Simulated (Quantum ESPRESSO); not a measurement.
Field gradients of CsLiCl₂ from a PBE PAW density (pw.x of a modified build of Quantum ESPRESSO, JTH datasets) with the all-electron reconstruction of Petrilli and co-workers. The input of pw.x:

```
&CONTROL
  calculation = 'scf'
  prefix = 'x'
  pseudo_dir = './pseudo'
  outdir = './out'
  tprnfor = .true.
/
&SYSTEM
  ibrav = 0
  nat = 8
  ntyp = 3
  ecutwfc = 50
  ecutrho = 200
  occupations = 'fixed'
  nbnd = 30
/
&ELECTRONS
  conv_thr = 1e-11
/
ATOMIC_SPECIES
Cs 132.905 Cs.GGA_PBE-JTH.UPF
Li 6.940 Li.GGA_PBE-JTH.UPF
Cl 35.450 Cl.GGA_PBE-JTH.UPF
CELL_PARAMETERS angstrom
    4.901040000000     0.000000000000     0.000000000000
    0.000000000000     4.901040000000     0.000000000000
    0.000000000000     0.000000000000     9.454650000000
ATOMIC_POSITIONS crystal
Cs     0.000000000000     0.500000000000     0.302660000000
Cs     0.500000000000     0.000000000000     0.697340000000
Li     0.500000000000     0.000000000000     0.080600000000
Li     0.000000000000     0.500000000000     0.919400000000
Cl     0.000000000000     0.500000000000     0.671400000000
Cl     0.500000000000     0.000000000000     0.328600000000
Cl     0.000000000000     0.000000000000     0.000000000000
Cl     0.500000000000     0.500000000000     0.000000000000
K_POINTS automatic
5 5 3 0 0 0
```
The cell comes from the Materials Project (a computed structure). It is CsLiCl2 in P4/nmm; whether this form has been observed was not checked. Stability against distortions was not tested.

Vzz is the sum of three terms, each taken along its main axis: the smooth valence density, the ions (nucleus and frozen core) with the augmentation charges of all other spheres, and the all-electron minus smooth density in the atom's own sphere. The split hangs on the datasets.  Cores are frozen. Against all-electron runs on small test molecules, this scheme's |Vzz| missed by −3 to −9 % on Cl. Cs had no test against all-electron runs. Spin–orbit coupling is left out, a limit on Cs.

```json
[
 {"site": "Cs (atoms 1, 2)", "smooth valence density": "-0.007", "ions and other spheres": "0.008", "own sphere": "?", "Vzz (a.u.)": "?"},
 {"site": "Cl1 (atoms 5, 6)", "smooth valence density": "-0.027", "ions and other spheres": "0.039", "own sphere": "?", "Vzz (a.u.)": "?"},
 {"site": "Cl2 (atoms 7, 8)", "smooth valence density": "0.072", "ions and other spheres": "-0.080", "own sphere": "?", "Vzz (a.u.)": "?"}
]
```

**Question.** Fill in the missing entries.

**Answer.** 
- Cs (atoms 1, 2), own sphere: 0.391
- Cs (atoms 1, 2), Vzz (a.u.): 0.392
- Cl1 (atoms 5, 6), own sphere: 0.199
- Cl1 (atoms 5, 6), Vzz (a.u.): 0.211
- Cl2 (atoms 7, 8), own sphere: -0.131
- Cl2 (atoms 7, 8), Vzz (a.u.): -0.140
